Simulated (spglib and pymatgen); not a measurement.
Space group R-3m, hexagonal axes (No. 166); a = b = 3.180 Å, c = 22.560 Å, α = β = 90.00°, γ = 120.00°

```
atom  site  symmetry       x       y       z
----  ----  --------  ------  ------  ------
V       3a       -3m  0.0000  0.0000  0.0000
S       6c        3m  0.0000  0.0000  0.3988
```

**Question.** List the strongest reflections for Cu Kα radiation (λ = 1.54184 Å).

**Answer.** Simulated powder pattern, Cu Kα, λ = 1.54184 Å (kinematic, ideal powder, no thermal factors, no anomalous dispersion; the 30 strongest lines at most, above 1 %, up to 2θ = 90°):

```csv
2θ (°),I/Imax (%),hkl
11.77,100,(0003)
33.49,20,(0 1 -1 2)
38.29,37,(0 1 -1 5)
43.21,8.6,(1 0 -1 7)
46.07,8.6,(0 1 -1 8)
48.42,1.8,(0 0 0 12)
52.43,13,(1 0 -1 10)
58.00,9.7,(1 1 -2 0)
59.41,7.0,(1 1 -2 3)
61.67,2.6,(0 0 0 15)
63.35,3.2,(1 0 -1 13)
68.66,2.0,(2 0 -2 2)
71.65,5.0,(2 0 -2 5)
75.00,1.4,(0 2 -2 7)
77.07,1.6,(2 0 -2 8)
78.84,2.3,(1 1 -2 12)
81.97,3.4,(0 2 -2 10)
89.75,5.6,(1 1 -2 15)
```

Coordinates from mp-1424931 of the Materials Project (computed, not measured). By spglib and pymatgen, symprec 0.01 Å.
